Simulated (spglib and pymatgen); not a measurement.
**K3B12H12I: one structure**

A powder of K₃B₁₂H₁₂I is trigonal.

Simulated powder pattern, Ag Kα, λ = 0.560885 Å (kinematic, ideal powder, no thermal factors, no anomalous dispersion; the 18 strongest lines at most, above 1 %, up to 2θ = 30°):

| 2θ (°) | I/Imax (%) |
|---|---|
| 4.57 | 46 |
| 6.23 | 73 |
| 6.69 | 53 |
| 9.15 | 100 |
| 9.93 | 75 |
| 10.52 | 77 |
| 12.48 | 43 |
| 13.30 | 50 |
| 13.41 | 37 |
| 13.74 | 40 |
| 15.49 | 17 |
| 15.97 | 20 |
| 17.08 | 18 |
| 18.60 | 27 |
| 19.25 | 18 |
| 19.94 | 28 |
| 21.13 | 18 |
| 22.26 | 21 |

What lattice and cell parameters give these lines?

Centring R, a = 10.3217 Å, b = 10.3217 Å, c = 11.3920 Å, α = 90.00°, β = 90.00°, γ = 120.00°. Lines: 4.57° (1 0 -1 1), 6.23° (1 1 -2 0), 6.69° (0 1 -1 2), 9.15° (2 0 -2 2), 9.93° (2 1 -3 1), 10.52° (1 1 -2 3), 12.48° (2 2 -4 0), 13.30° (1 3 -4 1), 13.41° (0 2 -2 4), 13.74° (3 0 -3 3)+(0 3 -3 3), 15.49° (0 4 -4 2), 15.97° (3 2 -5 1), 17.08° (1 2 -3 5), 18.60° (1 4 -5 3)+(4 1 -5 3), 19.25° (3 1 -4 5), 19.94° (4 2 -6 2), 21.13° (2 2 -4 6)+(0 2 -2 7), 22.26° (2 4 -6 4). The structure behind the pattern has space group R-3m, hexagonal axes (No. 166); the lines alone need not fix it.

The structure is the DFT-relaxed one (GGA, GGA+U or r2SCAN) of Materials Project entry mp-24240. Analysis: spglib and pymatgen, 0.01 Å.
